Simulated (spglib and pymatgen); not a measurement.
# Dy5NiPb3 in P6₃/mcm

Space group P6₃/mcm (No. 193); a = b = 9.0892 Å, c = 6.7023 Å, α = β = 90.00°, γ = 120.00°

| atom | site | symmetry | x | y | z |
|---|---|---|---|---|---|
| Dy | 6g | m2m | 0.2380 | 0.2380 | 0.7500 |
| Dy | 4d | 3.2 | 0.3333 | 0.6667 | 0.0000 |
| Ni | 2b | -3.m | 0.0000 | 0.0000 | 0.0000 |
| Pb | 6g | m2m | 0.3995 | 0.3995 | 0.2500 |

The cell is strained by -3 % along [110]; perpendicular directions and fractional coordinates are kept.

### Question
Give the symmetry of the changed crystal and its independent sites.

### Answer
Orthorhombic, point group mmm (order 8, from 24), Pearson symbol oS36. (No energy is implied.) Sites in one of the equivalent settings:

Space group Cmcm (No. 63); a = 15.7430 Å, b = 8.8165 Å, c = 6.7023 Å, α = 90.00°, β = 90.00°, γ = 90.00°

```csv
atom,site,symmetry,x,y,z
Dy,8g,..m,0.1190,0.1190,0.7500
Dy,4c,m2m,0.0000,0.2380,0.2500
Dy,8e,2..,0.3333,0.0000,0.0000
Ni,4a,2/m..,0.0000,0.0000,0.0000
Pb,8g,..m,0.1997,0.1997,0.2500
Pb,4c,m2m,0.0000,0.6005,0.2500
```

Structure: Materials Project mp-640372, relaxed with DFT. Analysis: spglib and pymatgen, 0.01 Å.
